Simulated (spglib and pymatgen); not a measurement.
Simulated powder pattern, Co Kα, λ = 1.79026 Å (kinematic, ideal powder, no thermal factors, no anomalous dispersion; the 14 strongest lines at most, above 1 %, up to 2θ = 90°):

```json
[
 {"2θ (°)": "18.67", "I/Imax (%)": "20"},
 {"2θ (°)": "28.82", "I/Imax (%)": "100"},
 {"2θ (°)": "29.85", "I/Imax (%)": "45"},
 {"2θ (°)": "30.02", "I/Imax (%)": "45"},
 {"2θ (°)": "30.62", "I/Imax (%)": "19"},
 {"2θ (°)": "32.48", "I/Imax (%)": "31"},
 {"2θ (°)": "32.63", "I/Imax (%)": "29"},
 {"2θ (°)": "33.93", "I/Imax (%)": "34"},
 {"2θ (°)": "33.98", "I/Imax (%)": "34"},
 {"2θ (°)": "37.87", "I/Imax (%)": "20"},
 {"2θ (°)": "43.40", "I/Imax (%)": "31"},
 {"2θ (°)": "48.92", "I/Imax (%)": "29"},
 {"2θ (°)": "49.10", "I/Imax (%)": "28"},
 {"2θ (°)": "51.66", "I/Imax (%)": "22"}
]
```

**Question.** Which structure gives this pattern?
(A) KSrI3, Cmcm (No. 63), a = 4.7473 Å, b = 15.5158 Å, c = 12.0534 Å, α = β = γ = 90.00°
(B) KSn2I5, I4/mcm (No. 140), a = b = 9.0105 Å, c = 16.0514 Å, α = β = γ = 90.00°
(C) K2ZnI4, P2₁/m (No. 11), a = 7.8400 Å, b = 8.2181 Å, c = 9.6842 Å, α = γ = 90.00°, β = 108.29°

**Answer.** C, K2ZnI4, P2₁/m (No. 11), a = 7.8400 Å, b = 8.2181 Å, c = 9.6842 Å, α = γ = 90.00°, β = 108.29°

Other candidates: KSn2I5, DFT-relaxed, Materials Project mp-23534; KSrI3, DFT-relaxed, Materials Project mp-1205548.

Structure: Materials Project mp-1211403, relaxed with DFT. By spglib and pymatgen, symprec 0.01 Å.
